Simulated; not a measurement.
Planning a run of the program on TiO2 (Anatase). The input:

```yaml
crystal:
  lattice:
    - [-1.8921, 1.8921, 4.7573]
    - [1.8921, -1.8921, 4.7573]
    - [1.8921, 1.8921, -4.7573]
  atoms:
    - { symbol: Ti, position: [0.0, 0.0, 0.0] }
    - { symbol: Ti, position: [0.75, 0.25, 0.5] }
    - { symbol: O, position: [0.2081, 0.2081, 0.0] }
    - { symbol: O, position: [0.9581, 0.4581, 0.5] }
    - { symbol: O, position: [0.5419, 0.0419, 0.5] }
    - { symbol: O, position: [0.7919, 0.7919, 0.0] }
kpoints:
  mp_grid: { grid: [6, 6, 6] }
hamiltonian:
  xc: pbe
  hubbard: { sites: [{ species: Ti, l: d, u_eff: 5.0 }] }
scf:
  occupations: { method: fixed }
gw:
  n_empty_bands: 284
  ecut_chi: 150.0
  qp_bands: [v2, c2]
  qp_kpoints: band_edges
  screening: { model: contour_deformation }
```

```sh
dft run input.yaml --threads 3 --pin off --max-ram 64512MiB --backend cuda --events-out ev --progress --plain --runs-dir out --devices 1 --max-vram 24GiB  # rebuilt from the run's record
```

How long will it take on 1 × NVIDIA H100 80GB HBM3 (shared by 3 runs) with 3 threads of AMD EPYC 7R13 (Zen 3), shared host, and how much memory?

It took 24 s; on shared hardware allow 12 s to 48 s. Peak host memory was 1.7 GiB. The sizes that set the cost: 1315 plane waves a state, 30 irreducible k points, 308 bands summed, 293 plane waves in the screening and 9 SCF cycles.

The screening grows as filled bands × empty bands × pairs of k points, times the square of the screening basis for the matrix.

[Paths, hosts, dates, memory and timing lines, banners, echoed tables and standing remarks are left out of the program output.]

[Logs are printed without paths, hosts, clocks, repeated set-up lines and the standing remarks that a program may print on its own settings, such as how far it seeks lower states.]

[Runs of the session that timed out or met a known fault of the program may be left out.]

[Cells called generated may have been cut or substituted from an entry of the Crystallography Open Database or the Materials Project.]

[Hosts, paths, dates, database ids (printed as entryN), source tags and the programs' standing remarks are cut or masked in the printed files.]
